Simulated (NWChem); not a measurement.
Molecule: C2H6O2Si; SMILES C[SiH2]OC=O

```xyz
11

C     -0.3308     2.3912     0.0000
Si     0.4929     0.7092     0.0000
O     -0.8197    -0.4080     0.0000
C     -0.5638    -1.7248     0.0000
O      0.5386    -2.2188     0.0000
H      0.4227     3.1879     0.0000
H     -0.9610     2.5231     0.8863
H     -0.9610     2.5231    -0.8863
H      1.3117     0.5019    -1.2186
H      1.3117     0.5019     1.2186
H     -1.4994    -2.3049     0.0000
```
Atoms are numbered in this order, from 1.

Computed with NWChem. Geometry: optimised at B3LYP/6-31G* (spherical d). Level: M05-2X/def2-SVP with SMD (1 M gas to 1 M solution), gas-phase geometry. Reactions with the solvent are ignored.

```csv
solvent,dielectric constant,solvation free energy (kcal/mol),cavity-dispersion-structure term (kcal/mol),dipole in solution (D)
water,78.4,-1.5,5.6,3.15
cyclohexanone,15.6,-3.4,0.4,2.85
dichloromethane,8.93,-3.4,0.8,2.86
anisole,4.22,-2.9,0.2,2.76
toluene,2.37,-2.6,-0.3,2.66
```
